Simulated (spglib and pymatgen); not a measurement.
Total pair distribution g(r) of the ideal crystal, all pairs weighted alike, broadened by a Gaussian of σ = 0.08 Å:

(r (Å), g(r)): (1.1, 0.00); (1.2, 0.01); (1.3, 0.27); (1.4, 1.46); (1.5, 2.31); (1.6, 1.85); (1.7, 1.82); (1.8, 1.10); (1.9, 0.21); (2.0, 0.01); (2.1, 0.01); (2.2, 0.13); (2.3, 0.44); (2.4, 0.98); (2.5, 1.09); (2.6, 0.78); (2.7, 1.23); (2.8, 1.55); (2.9, 1.70); (3.0, 1.30); (3.1, 1.21); (3.2, 0.69); (3.3, 0.43); (3.4, 0.45); (3.5, 0.72); (3.6, 1.18); (3.7, 1.33); (3.8, 1.10); (3.9, 0.98); (4.0, 1.11); (4.1, 1.03); (4.2, 1.00); (4.3, 1.04); (4.4, 0.78); (4.5, 0.68); (4.6, 1.22); (4.7, 1.37); (4.8, 1.24); (4.9, 1.09); (5.0, 0.81); (5.1, 0.86); (5.2, 1.09); (5.3, 1.01); (5.4, 1.13); (5.5, 1.04); (5.6, 0.90); (5.7, 0.48); (5.8, 0.64); (5.9, 1.02); (6.0, 0.98)

Problem. To which candidate does the pair distribution belong?
A) BaZr(BO3)2, R-3c, hexagonal axes (No. 167), a = b = 5.2232 Å, c = 34.6907 Å, α = β = 90.00°, γ = 120.00°
B) BaBAsO5, P3₁21 (No. 152), a = b = 7.4401 Å, c = 7.2015 Å, α = β = 90.00°, γ = 120.00°
C) Ba3BPO7, P6₃mc (No. 186), a = b = 5.6001 Å, c = 14.9005 Å, α = β = 90.00°, γ = 120.00°

Solution. B, BaBAsO5, P3₁21 (No. 152), a = b = 7.4401 Å, c = 7.2015 Å, α = β = 90.00°, γ = 120.00°

Other candidates: Ba3BPO7, DFT-relaxed, Materials Project mp-554479; BaZr(BO3)2, DFT-relaxed, Materials Project mp-559348.

The structure is the DFT-relaxed one (GGA, GGA+U or r2SCAN) of Materials Project entry mp-9784. Analysis: spglib and pymatgen, 0.01 Å.
